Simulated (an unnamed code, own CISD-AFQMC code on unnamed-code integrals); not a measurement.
CH2Si, SMILES `C=[Si]` (lower singlet) (charge 0, multiplicity 1). This singlet lies 1.69 eV below the relaxed triplet at the level composite: frozen-core CCSD(T) with HF/cc-pVQZ and the correlation energy extrapolated as X^-3 from cc-pVTZ and cc-pVQZ, plus phaseless AFQMC minus CCSD(T) in cc-pVTZ // B3LYP-D3(BJ)/def2-TZVP (unnamed code).

Cartesian coordinates (Å):
```xyz
4

C     -0.1253     0.0017     0.0053
Si     1.5791    -0.0146    -0.0663
H     -0.7203     0.9136     0.0151
H     -0.7335    -0.9007     0.0460
```
Charge 0, multiplicity 1.

Frozen-core correlation energies in cc-pVTZ at a geometry from B3LYP-D3(BJ)/def2-TZVP, on an HF energy of -327.89966 Ha (<S^2> = 0.00, restricted and unstable towards unrestricted orbitals). Wave-function levels are from the unnamed code, the walk from an own CISD-AFQMC code on the unnamed code integrals (time step 0.005/Ha, trial state from CCSD amplitudes, largest double 0.12).

| level | correlation energy (mHa) |
|---|---|
| MP2 | -261.8 |
| CCSD | -287.1 |
| CCSD(T) | -301.4 |

Problem. What correlation energy does phaseless AFQMC give, and where does it lie among these levels?

Solution. -302.5 ± 0.4 mHa (one standard error). AFQMC minus each level: MP2 -40.7 mHa, CCSD -15.4 mHa, CCSD(T) -1.0 mHa.
